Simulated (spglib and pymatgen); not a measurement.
This cell was written in a non-standard basis with a shifted origin.

```xyz
12
Lattice="-3.9441 1.5396 -4.7711 5.4043 4.6647 4.5184 2.4177 1.3925 -4.3294" Properties=species:S:1:pos:R:3 pbc="T T T"
Al     2.9422     4.0945     1.5728
Al     1.4489     2.4583    -2.8511
La     1.4324     4.7424    -5.1894
La    -2.4786     1.7138    -5.2839
Ni     2.1955     3.2764    -0.6392
Ni    -0.3541     3.2004    -6.6831
Ni     0.7023     1.6403    -5.0631
Ni     3.4044     3.9726    -2.8039
Ni     1.1391     4.8365    -2.2592
Ni    -0.6922     3.2559    -3.7903
Ni    -0.5066     0.9440    -2.8984
Ni     3.2189     6.2845    -3.6958
```

**Question.** Determine the space group and list the independent atoms.

**Answer.** Orthorhombic, point group mmm, Pearson symbol oS12; the primitive cell holds 6 atoms. Sites, in one of the equivalent choices of origin:

Space group Cmmm (No. 65); a = 5.1505 Å, b = 8.4488 Å, c = 4.0264 Å, α = β = γ = 90.00°

```
atom  site  symmetry       x       y       z
----  ----  --------  ------  ------  ------
La      2b       mmm  0.0000  0.5000  0.0000
Al      2d       mmm  0.5000  0.5000  0.5000
Ni      4i       m2m  0.0000  0.1694  0.0000
Ni      4f     ..2/m  0.2500  0.2500  0.5000
```

Structure: Materials Project mp-1222929, relaxed with DFT. By spglib and pymatgen, symprec 0.01 Å.
